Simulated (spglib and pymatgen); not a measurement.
Mn3N2 in I4/mmm

Space group I4/mmm (No. 139); a = 2.863 Å, b = 2.863 Å, c = 12.051 Å, α = 90.00°, β = 90.00°, γ = 90.00°

```tsv
atom	site	symmetry	x	y	z
Mn	4e	4mm	0.0000	0.0000	0.3312
Mn	2a	4/mmm	0.0000	0.0000	0.0000
N	4e	4mm	0.0000	0.0000	0.1599
```

All Mn atoms are moved by 0.15 Å along [111], the rest is kept.

What space group results, and how do the sites split?

Monoclinic, point group m (order 2, from 16), Pearson symbol mS10. (No energy is implied.) Sites in one of the equivalent settings:

Space group Cm (No. 8); a = b = 4.0483 Å, c = 6.3563 Å, α = γ = 90.00°, β = 108.57°

```
atom  site  symmetry       x       y       z
----  ----  --------  ------  ------  ------
Mn      2a         m  0.1688  0.5000  0.3613
Mn      2a         m  0.3312  0.0000  0.6859
Mn      2a         m  0.0000  0.0000  0.0236
N       2a         m  0.3401  0.5000  0.6801
N       2a         m  0.1599  0.0000  0.3199
```

The structure is the DFT-relaxed one (GGA, GGA+U or r2SCAN) of Materials Project entry mp-12857. Analysis: spglib and pymatgen, 0.01 Å.
